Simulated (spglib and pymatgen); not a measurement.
TaW$_{3}$: one structure

```
CELL_PARAMETERS angstrom
      0.00000     3.19890     3.19890
      3.19890     0.00000     3.19890
      3.19890     3.19890     0.00000
ATOMIC_POSITIONS crystal
  Ta 0.00000 0.00000 0.00000
  W  0.25000 0.25000 0.25000
  W  0.75000 0.75000 0.75000
  W  0.50000 0.50000 0.50000
```

Question: Compute the reciprocal basis b1, b2, b3 (a_i·b_j = 2π δ_ij).

Answer: rows in 1/Å:
```
-0.9821   0.9821   0.9821
 0.9821  -0.9821   0.9821
 0.9821   0.9821  -0.9821
```

Zone volume 3.789 Å⁻³.

Question: How many irreducible k-points remain of a Γ-centred 12×12×12 mesh, with time reversal?

Answer: 72 of 1728.

Coordinates from mp-979289 of the Materials Project (computed, not measured). (spglib and pymatgen; tolerance 0.01 Å.)
